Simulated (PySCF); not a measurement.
Gas-phase reaction: 3 GeCl4 + 4 GeH3 → 2 GeHCl + 5 GeH2Cl2

Energies from PySCF, thermal terms from the rigid-rotor harmonic-oscillator model, ideal gas at 1 bar. † marks an energy on the PBE0/def2-TZVP geometry and frequencies; other levels use their own. MP2 freezes the core. 6-31G* has spherical d functions here. Open shells (unrestricted): GeH3 (multiplicity 2); the rest are closed-shell singlets. Ge: all electrons, no relativistic terms. GeH3, GeHCl: computed as isolated molecules; such fragments, hydroxides, amides, oligomers or adducts are transient or little studied in the gas. MP2 isn't extrapolated to the basis-set limit; its ΔH°(298 K) is -244.9 kJ in def2-SVP and -291.2 kJ in def2-TZVPP. The harmonic model lacks anharmonicity and excited electronic states, which grow with temperature; levels with a mode under 35 cm⁻¹ are left out.

```csv
level,"ΔE electronic, kJ","ΔH°(298 K), kJ","ΔS°(298 K), J/K","ΔG°(1600 K), kJ"
HF/6-31G*,-293,-275,74,-370
MP2/def2-SVP†,-258,-245,67,-332
PBE0/def2-QZVP†,-340,-326,67,-413
r2SCAN/def2-TZVP†,-299,-286,67,-373
ωB97M-V/def2-TZVP†,-357,-343,67,-430
```
ΔH° is lowest at ωB97M-V/def2-TZVP† and highest at MP2/def2-SVP†. No reference value is set beside these.
